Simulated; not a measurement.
Worked example: self-consistent single point of NiSi2 (P1, 3 atoms in the cell) in the unnamed code.

Method of the run: PBE (plane waves, PAW; the unnamed code).

The change in words: atoms moved at random. Reference geometry:
```
NiSi2
1.0
    0.00000     2.73638     2.73638
    2.73638     0.00000     2.73638
    2.73638     2.73638     0.00000
Si Ni
2 1
Direct
  0.25000   0.25000   0.25000
  0.75000   0.75000   0.75000
  0.00000   0.00000   0.00000
```

Reference input (self-consistent single point, DFT, PBE, plane waves, default PAW files): basis.ecutwfc = 420 eV; kpoints.mp_grid.grid = 14 14 14; hamiltonian.xc = pbe; hamiltonian.pseudopotentials = {kind: paw} (the program's default PAW files); scf.occupations.method = fermi_dirac; scf.occupations.width = 0.05 eV. This run's input differs from it in these lines:

Input for the unnamed code:
```diff
@@ -6,5 +6,5 @@
   atoms:
-    - { symbol: Si, position_ang: [1.36818900, 1.36818900, 1.36818900] }
-    - { symbol: Si, position_ang: [4.10456700, 4.10456700, 4.10456700] }
-    - { symbol: Ni, position_ang: [0.00000000, 0.00000000, 0.00000000] }
+    - { symbol: Si, position_ang: [1.37935889, 1.39096114, 1.40089966] }
+    - { symbol: Si, position_ang: [4.08949229, 4.10150226, 4.10224382] }
+    - { symbol: Ni, position_ang: [0.00390755, -0.01970739, -0.03038474] }
 basis:
```

Log, with long lists cut:

```
SCF iter   1: F=—  HF=-7112.386695 eV  |F-HF|=—  |Δ(HF+E_count)|=         —  Δρ=9.09e-3  dr2=2.42e-2  ethr=1.77e-3  ⟨swp⟩=5.3  Hψ=121887  notcnv=0
all-band conjugate gradients solve this SCF's bands
preconditioner: auto → Kerker (q_TF=auto, 2.529 Å⁻¹)
SCF iter   2: F=—  HF=-7112.384980 eV  |F-HF|=—  |Δ(HF+E_count)|=   1.72e-3  Δρ=2.96e-3  dr2=3.23e-3  ethr=9.31e-5  ⟨swp⟩=2.0  Hψ=38808  notcnv=0
SCF iter   3: F=—  HF=-7112.384694 eV  |F-HF|=—  |Δ(HF+E_count)|=   2.86e-4  Δρ=6.94e-4  dr2=2.40e-4  ethr=1.24e-5  ⟨swp⟩=1.0  Hψ=23392  notcnv=0
SCF iter   4: F=—  HF=-7112.384706 eV  |F-HF|=—  |Δ(HF+E_count)|=   1.26e-5  Δρ=2.25e-4  dr2=2.07e-5  ethr=9.24e-7  ⟨swp⟩=2.7  Hψ=37731  notcnv=0
SCF iter   5: F=—  HF=-7112.384720 eV  |F-HF|=—  |Δ(HF+E_count)|=   1.34e-5  Δρ=6.39e-5  dr2=2.90e-6  ethr=7.98e-8  ⟨swp⟩=2.1  Hψ=29747  notcnv=0
SCF iter   6: F=—  HF=-7112.384722 eV  |F-HF|=—  |Δ(HF+E_count)|=   1.91e-6  Δρ=1.85e-5  dr2=2.10e-7  ethr=1.12e-8  ⟨swp⟩=2.3  Hψ=35953  notcnv=0
SCF iter   7: F=-7112.384722 eV  HF=-7112.384722 eV  |F-HF|=4.15e-8  |Δ(HF+E_count)|=   1.05e-7  Δρ=1.21e-5  dr2=5.85e-8  ethr=3.85e-10  ⟨swp⟩=5.7  Hψ=108683  notcnv=0
SCF 1 converged in 7 iterations: F = -7112.384722 eV  dr2 = 5.85e-8
Free energy (F): -7112.384722 eV
Internal energy: -7112.377721 eV  (E = F + TS)
E sigma→0 (E₀):  -7112.381221 eV
Entropy (-TS):   -0.007001 eV (-2.334 meV/atom)
Fermi energy:    12.642071 eV
--- Forces (eV/Å), atoms counted from 1 ---
  atom   1  Si    -0.06520816    -0.25490717    -0.37170027
  atom   2  Si     0.15101748     0.00973573    -0.01794156
  atom   3  Ni    -0.08581203     0.24518397     0.38966113
--- Stress (GPa, compression-positive) ---
       -1.744385      -0.873823      -0.653151
       -0.873823      -1.788553      -0.414854
       -0.653151      -0.414854      -1.834740
  P = ⅓ Tr σ = -1.7892 GPa (-17.892 kbar)
  The stress holds the Pulay correction. Without it, at fixed plane waves, as pw.x and ABINIT print it: P = -1.8292 GPa
```

The run converged in 7 iterations. Against the reference run the free energy goes up by 6.4 meV/atom, the pressure goes from -2.02 to -1.79 GPa and the largest force goes from 0.000 to 0.468 eV/Å.

The starting cell has typed, rounded lattice constants, without a prior relaxation at this level. Its lattice was rescaled by a random factor within 2.5 % of one. For this run, on top of that: atoms moved at random. Spin polarisation is off. The unnamed code's pressure includes its estimate of the finite-basis (Pulay) stress.

Cost on one core of a shared machine: roughly 70 s.
